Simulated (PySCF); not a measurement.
Gas-phase reaction: 2 InH + F₂ = 2 InF + 2 H

Method: PySCF energies (xtb for GFN2) plus ideal-gas RRHO corrections (1 bar). † marks an energy on the PBE0/def2-TZVP geometry and frequencies; other levels use their own. MP2 freezes the core. Open shells (unrestricted): H (multiplicity 2); the rest are closed-shell singlets. GFN2 has no spin-polarisation term. In: scalar-relativistic def2 core potential, no spin-orbit coupling. InH: computed as isolated molecules; such fragments, hydroxides, amides, oligomers or adducts are transient or little studied in the gas. MP2 isn't extrapolated to the basis-set limit.

```tsv
level	ΔH°(298 K), kJ
GFN2-xTB	-363
MP2/def2-SVP†	…
MP2/def2-TZVPP†	-462
LDA/def2-TZVP†	-371
ωB97X-V/def2-TZVP†	…
```

### Question
What belongs in the gaps?

### Answer

- MP2/def2-SVP†, ΔH°(298 K), kJ: -443
- ωB97X-V/def2-TZVP†, ΔH°(298 K), kJ: -400
